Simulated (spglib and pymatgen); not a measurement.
Mg$_{4}$H$_{2}$O$_{5}$: one structure

An unreduced description of a crystal follows.

```xyz
11
Lattice="2.4732 -1.5921 0.6733 -0.2508 -2.8711 0.8937 3.2463 -5.1971 -10.6915" Properties=species:S:1:pos:R:3 pbc="T T T"
H      1.1313    -2.9322    -2.3313
H      1.9142    -4.6161    -2.4274
Mg     4.0899    -6.7880    -8.7944
Mg     3.0367    -3.8432    -4.7233
Mg     2.2018    -5.9574    -6.6558
Mg     2.7328    -2.4261    -0.2558
O      1.9764    -4.9063    -3.3423
O      3.2713    -4.9371    -8.1720
O      1.0691    -2.6420    -1.4164
O      3.8560    -5.6970    -5.3551
O      4.9090    -8.6405    -9.4219
```

Reduce this cell to its standard setting and name the space group.

Trigonal, point group -3m, Pearson symbol hP11; the primitive cell holds 11 atoms. Sites, in one of the equivalent choices of origin:

Space group P-3m1 (No. 164); a = 3.0174 Å, b = 3.0174 Å, c = 11.9479 Å, α = 90.00°, β = 90.00°, γ = 120.00°

```
atom  site  symmetry       x       y       z
----  ----  --------  ------  ------  ------
Mg      2d       3m.  0.3333  0.6667  0.1007
Mg      2c       3m.  0.0000  0.0000  0.3034
H       2d       3m.  0.3333  0.6667  0.4728
O       2d       3m.  0.6667  0.3333  0.2019
O       2d       3m.  0.3333  0.6667  0.3923
O       1a      -3m.  0.0000  0.0000  0.0000
```

Structure: Materials Project mp-30242, relaxed with DFT. By spglib and pymatgen, symprec 0.01 Å.
